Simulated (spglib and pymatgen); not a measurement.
Space group P4/nmm, origin choice 1 (No. 129); a = b = 4.263 Å, c = 9.771 Å, α = β = γ = 90.00°

```json
[
 {"atom": "Tm", "site": "2c", "symmetry": "4mm", "x": "0.5000", "y": "0.0000", "z": "0.2465"},
 {"atom": "Cu", "site": "2b", "symmetry": "-4m2", "x": "0.5000", "y": "0.5000", "z": "0.5000"},
 {"atom": "Sb", "site": "2a", "symmetry": "-4m2", "x": "0.0000", "y": "0.0000", "z": "0.0000"},
 {"atom": "Sb", "site": "2c", "symmetry": "4mm", "x": "0.0000", "y": "0.5000", "z": "0.3393"}
]
```

All Sb atoms are moved by 0.15 Å along [100], the rest is kept.

Question: What space group results, and how do the sites split?

Answer: Orthorhombic, point group mm2 (order 4, from 16), Pearson symbol oP8. Geometry alone; nothing is said of energy. Sites in one of the equivalent settings:

Space group Pmn2₁ (No. 31); a = 4.2629 Å, b = 9.7706 Å, c = 4.2629 Å, α = 90.00°, β = 90.00°, γ = 90.00°

```json
[
 {"atom": "Tm", "site": "2a", "symmetry": "m..", "x": "0.0000", "y": "0.2465", "z": "0.5000"},
 {"atom": "Cu", "site": "2a", "symmetry": "m..", "x": "0.5000", "y": "0.5000", "z": "0.5000"},
 {"atom": "Sb", "site": "2a", "symmetry": "m..", "x": "0.0000", "y": "0.0000", "z": "0.0352"},
 {"atom": "Sb", "site": "2a", "symmetry": "m..", "x": "0.5000", "y": "0.3393", "z": "0.0352"}
]
```

Coordinates from mp-1079294 of the Materials Project (computed, not measured). Analysis: spglib and pymatgen, 0.01 Å.
